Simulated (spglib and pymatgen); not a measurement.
Dy$_{3}$AlNiS$_{7}$: hexagonal, a = 9.5539 Å, b = 9.5539 Å, c = 6.1971 Å, α = 90.00°, β = 90.00°, γ = 120.00°.

Task: Compute d for (0 2 -1) and (-1 3 3) and their interplanar angle.

Result: d(0 2 -1) = 3.441 Å, d(-1 3 3) = 1.724 Å, angle between normals 91.7°; both lie in the zone [912].

Task: Give the spacings of the planes (3 0 -2) and (-1 -2 3) and the angle between them.

Result: d(3 0 -2) = 2.060 Å, d(-1 -2 3) = 1.724 Å, angle between normals 150.0°; both lie in the zone [-4 -7 -6].

Task: Compute d for (121) and (212) and their interplanar angle.

Result: d(121) = 2.792 Å, d(212) = 2.201 Å, angle between normals 25.4°; both lie in the zone [1 0 -1].

Coordinates from mp-1192418 of the Materials Project (computed, not measured). (spglib and pymatgen; tolerance 0.01 Å.)
